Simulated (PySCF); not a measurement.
Members of the series nitrenes, diatomics and small unsaturated species; each row names its spin state. Gas-phase values, no solvent. One relaxed conformer stands for each flexible species; it need not be the lowest. Strings in code marks are SMILES.

Quantity: adiabatic spin-state energy, in eV. HF references are unrestricted for open shells and restricted for singlets.

Level 1: B3LYP/6-31G* // B3LYP-D3(BJ)/def2-TZVP (PySCF)
Level 2: PBE/6-31G* // B3LYP-D3(BJ)/def2-TZVP (PySCF)
Level 3: SVWN5/6-31G* // B3LYP-D3(BJ)/def2-TZVP (PySCF)
Level 4: HF/6-31G* // B3LYP-D3(BJ)/def2-TZVP (PySCF)

```json
[
 {"species": "`C=[SiH2]`: multiplicity 3 minus multiplicity 1", "level 1": "1.47", "level 2": "1.52", "level 3": "1.84", "level 4": "0.388"},
 {"species": "`[Al][Cl]`: multiplicity 3 minus multiplicity 1", "level 1": "3.06", "level 2": "2.89", "level 3": "3.05", "level 4": "2.18"},
 {"species": "`[F][Al]`: multiplicity 3 minus multiplicity 1", "level 1": "3.49", "level 2": "3.32", "level 3": "3.49", "level 4": "2.55"}
]
```
